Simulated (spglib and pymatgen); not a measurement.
Simulated powder pattern, Cu Kα, λ = 1.54184 Å (kinematic, ideal powder, no thermal factors, no anomalous dispersion; the 14 strongest lines at most, above 1 %, up to 2θ = 90°):

| 2θ (°) | I/Imax (%) |
|---|---|
| 21.01 | 15 |
| 23.59 | 33 |
| 27.30 | 24 |
| 31.79 | 84 |
| 34.70 | 100 |
| 36.38 | 23 |
| 41.46 | 27 |
| 42.39 | 24 |
| 42.77 | 24 |
| 50.36 | 20 |
| 55.14 | 25 |
| 61.09 | 17 |
| 66.14 | 22 |
| 68.16 | 16 |

Problem. Pick the candidate that matches the pattern.
A. DyMgAu, P-62m (No. 189), a = b = 7.5612 Å, c = 4.0670 Å, α = β = 90.00°, γ = 120.00°
B. Dy2MgNi2, P4/mbm (No. 127), a = b = 7.3291 Å, c = 3.6879 Å, α = β = γ = 90.00°
C. DyMgIn, P-62m (No. 189), a = b = 7.4946 Å, c = 4.6581 Å, α = β = 90.00°, γ = 120.00°
D. DyMgAg, P-62m (No. 189), a = b = 7.5444 Å, c = 4.2283 Å, α = β = 90.00°, γ = 120.00°

Solution. D, DyMgAg, P-62m (No. 189), a = b = 7.5444 Å, c = 4.2283 Å, α = β = 90.00°, γ = 120.00°

Other candidates: Dy2MgNi2, DFT-relaxed, Materials Project mp-1206447; DyMgAu, DFT-relaxed, Materials Project mp-1205756; DyMgIn, DFT-relaxed, Materials Project mp-20573.

The structure is the DFT-relaxed one (GGA, GGA+U or r2SCAN) of Materials Project entry mp-1078820. (spglib and pymatgen; tolerance 0.01 Å.)
